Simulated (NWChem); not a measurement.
System meant: CH$_{3}$NOSn; SMILES O=C=[N][SnH3]

The following NWChem deck was run.

```
start job
memory heap 200 mb stack 900 mb global 1100 mb
geometry units angstroms noautoz
  Sn     0.020216    -0.867672     0.031533
  N      0.277689     1.142152     0.361685
  C      0.004646     2.270363    -0.002324
  O     -0.214892     3.398327    -0.295564
  H      0.636003    -1.195442    -1.545572
  H      0.941508    -1.610618     1.278014
  H     -1.669989    -1.181715     0.166466
end
basis spherical
  * library def2-svp
end
dft
  xc xpbe96 cpbe96
  iterations 150
  mulliken
end
task dft energy
```

End of the output:

```
             Grid Information
             ----------------
          Grid used for XC integration:  medium
          Radial quadrature: Mura-Knowles
          Angular quadrature: Lebedev.
          Tag              B.-S. Rad. Rad. Pts. Rad. Cut. Ang. Pts.
          ---              ---------- --------- --------- ---------
          Sn                  1.45      123          10.0       590
          N                   0.65       49           9.0       434
          C                   0.70       49          11.0       434
          O                   0.60       49          13.0       434
          H                   0.35       45          11.0       434
          Grid pruning is: on
          Number of quadrature shells:   405
          Spatial weights used:  Erf1

          Convergence Information
          -----------------------
          Convergence aids based upon iterative change in
          total energy or number of iterations.
          Levelshifting, if invoked, occurs when the
          HOMO/LUMO gap drops below (HL_TOL):  1.00D-02
          DIIS, if invoked, will attempt to extrapolate
          using up to (NFOCK): 10 stored Fock matrices.

                    Damping( 0%)  Levelshifting(0.5)       DIIS
                  --------------- ------------------- ---------------
          dE  on:    start            ASAP                start
          dE off:    2 iters        150 iters           150 iters

      Screening Tolerance Information
      -------------------------------
          Density screening/tol_rho:  1.00D-10
          AO Gaussian exp screening on grid/accAOfunc:  14
          CD Gaussian exp screening on grid/accCDfunc:  20
          XC Gaussian exp screening on grid/accXCfunc:  20
          Schwarz screening/accCoul:  1.00D-08

      Superposition of Atomic Density Guess
      -------------------------------------

      charge =      50.0 Sn (Tin)

      symmetry species            s     p     d     f
      number of basis functions =10     7     6
      number of cont. functions = 4     4     2
      number of closed shells   = 5     3     2
      number of open shells     = 0     1     0
      open shell occupation     = 0     2     0
 ------------------------------------------------------------------------
 atomscf:atomd: error in atom scf                   0
 ------------------------------------------------------------------------
 ------------------------------------------------------------------------
  current input line :
    20: task dft energy
 ------------------------------------------------------------------------
 ------------------------------------------------------------------------
 This error has not yet been assigned to a category
 ------------------------------------------------------------------------
 For more information see the NWChem manual at https://nwchemgit.github.io

0:atomscf:atomd: error in atom scf:Received an Error in Communication
```

Task: What is wrong, and how is it mended?

Result: The program stopped with an error. Cause: the def2 basis of a heavy element holds valence functions alone and wants its effective core potential (without it all electrons must fit into that basis). This input runs:
```
start job
memory heap 200 mb stack 900 mb global 1100 mb
geometry units angstroms noautoz
  Sn     0.020216    -0.867672     0.031533
  N      0.277689     1.142152     0.361685
  C      0.004646     2.270363    -0.002324
  O     -0.214892     3.398327    -0.295564
  H      0.636003    -1.195442    -1.545572
  H      0.941508    -1.610618     1.278014
  H     -1.669989    -1.181715     0.166466
end
basis spherical
  * library def2-svp
end
ecp
  Sn library def2-ecp
end
dft
  xc xpbe96 cpbe96
  iterations 150
  mulliken
end
task dft energy
```
It converges to -383.85624 Ha (PBE/def2-SVP with def2 effective core potentials on Sn).
